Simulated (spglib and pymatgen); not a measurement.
**Lu$_{2}$SeO$_{2}$: one structure**

This cell was written in a non-standard basis with a shifted origin.

```cif
data_Lu2O2Se
_chemical_formula_sum 'Lu2 O2 Se1'
_space_group_name_H-M_alt 'P 1'
_space_group_IT_number 1
_cell_length_a 9.25247
_cell_length_b 7.61510
_cell_length_c 7.61510
_cell_angle_alpha 49.999
_cell_angle_beta 157.077
_cell_angle_gamma 109.454
loop_
_space_group_symop_operation_xyz
  'x, y, z'
loop_
_atom_site_label
_atom_site_type_symbol
_atom_site_fract_x
_atom_site_fract_y
_atom_site_fract_z
_atom_site_occupancy
Lu1 Lu 0.88023 0.82709 0.31742 1
Lu2 Lu 0.46663 0.90735 0.23715 1
O1 O 0.54833 0.15899 0.98552 1
O2 O 0.79853 0.57545 0.56905 1
Se1 Se 0.17343 0.86722 0.27729 1
```

Problem. Reduce this cell to its standard setting and name the space group.

Solution. Trigonal, point group -3m, Pearson symbol hP5; the primitive cell holds 5 atoms. Sites, in one of the equivalent choices of origin:

Space group P-3m1 (No. 164); a = b = 3.7161 Å, c = 6.6468 Å, α = β = 90.00°, γ = 120.00°

```csv
atom,site,symmetry,x,y,z
Lu,2d,3m.,0.3333,0.6667,0.2932
Se,1a,-3m.,0.0000,0.0000,0.0000
O,2d,3m.,0.6667,0.3333,0.3749
```

The structure is the DFT-relaxed one (GGA, GGA+U or r2SCAN) of Materials Project entry mp-1206825. (spglib and pymatgen; tolerance 0.01 Å.)
